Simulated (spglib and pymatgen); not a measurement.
Space group P4/nmm, origin choice 1 (No. 129); a = 4.198 Å, b = 4.198 Å, c = 9.616 Å, α = 90.00°, β = 90.00°, γ = 90.00°

```json
[
 {"atom": "La", "site": "2c", "symmetry": "4mm", "x": "0.0000", "y": "0.5000", "z": "0.2573"},
 {"atom": "P", "site": "2b", "symmetry": "-4m2", "x": "0.5000", "y": "0.5000", "z": "0.5000"},
 {"atom": "P", "site": "2c", "symmetry": "4mm", "x": "0.5000", "y": "0.0000", "z": "0.1376"},
 {"atom": "Rh", "site": "2a", "symmetry": "-4m2", "x": "0.0000", "y": "0.0000", "z": "0.0000"},
 {"atom": "Rh", "site": "2c", "symmetry": "4mm", "x": "0.5000", "y": "0.0000", "z": "0.3903"}
]
```

**Question.** List the strongest reflections for Fe Kα radiation (λ = 1.93735 Å).

**Answer.** Simulated powder pattern, Fe Kα, λ = 1.93735 Å (kinematic, ideal powder, no thermal factors, no anomalous dispersion; the 30 strongest lines at most, above 1 %, up to 2θ = 90°):

| 2θ (°) | d (Å) | I/Imax (%) | hkl |
|---|---|---|---|
| 23.25 | 4.808 | 1.2 | (002) |
| 29.17 | 3.847 | 7.8 | (101) |
| 35.18 | 3.205 | 10 | (003) |
| 35.68 | 3.162 | 11 | (102) |
| 38.09 | 2.968 | 22 | (110) |
| 39.94 | 2.836 | 45 | (111) |
| 44.70 | 2.548 | 93 | (103) |
| 45.10 | 2.526 | 100 | (112) |
| 47.53 | 2.404 | 6.6 | (004) |
| 52.82 | 2.178 | 1.1 | (113) |
| 54.97 | 2.099 | 72 | (200) |
| 55.34 | 2.086 | 4.6 | (104) |
| 60.49 | 1.923 | 3.0 | (005) |
| 62.47 | 1.868 | 10 | (114) |
| 63.43 | 1.843 | 2.3 | (211) |
| 66.96 | 1.756 | 7.0 | (203) |
| 67.27 | 1.749 | 3.7 | (212) |
| 67.29 | 1.748 | 17 | (105) |
| 73.45 | 1.620 | 44 | (213) |
| 75.57 | 1.581 | 7.1 | (204) |
| 80.63 | 1.497 | 2.9 | (106) |
| 81.49 | 1.484 | 24 | (220) |
| 81.79 | 1.480 | 3.1 | (214) |
| 86.18 | 1.418 | 4.6 | (205) |
| 86.77 | 1.410 | 24 | (116) |
| 89.69 | 1.374 | 1.1 | (007) |

Coordinates from mp-1080183 of the Materials Project (computed, not measured). Worked out with spglib and pymatgen to 0.01 Å.
